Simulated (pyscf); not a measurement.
Thermochemistry of product channels of F–Ga [singlet] + water (H₂O) on the singlet surface, in kcal/mol, from ωB97M-D3(BJ)/def2-TZVP energies (ideal gas, 1 atm, RRHO with modes under 100 cm⁻¹ raised to 100, one conformer, R ln 2 for rigid chiral ones). Optimised with ωB97X-D3(BJ)/def2-SVP in PySCF.

| products | ΔE | ΔH(298 K) | ΔG(600 K) | ΔG(1200 K) |
|---|---|---|---|---|
| O=Ga–F + hydrogen (H₂) | … | +50.9 | +54.9 | … |
| HO–GaH–F | -8.9 | -10.2 | +8.0 | +25.0 |
| HO–Ga [singlet] + hydrogen fluoride (HF) | … | +12.9 | +11.9 | +10.4 |

Question: Complete the blanks.

Answer: 
- O=Ga–F + hydrogen (H₂), ΔE: +55.7
- O=Ga–F + hydrogen (H₂), ΔG(1200 K): +57.1
- HO–Ga [singlet] + hydrogen fluoride (HF), ΔE: +14.1

These are energies of the channels, which say nothing of barriers. Elements up to Kr have no core potential and no relativistic terms here.
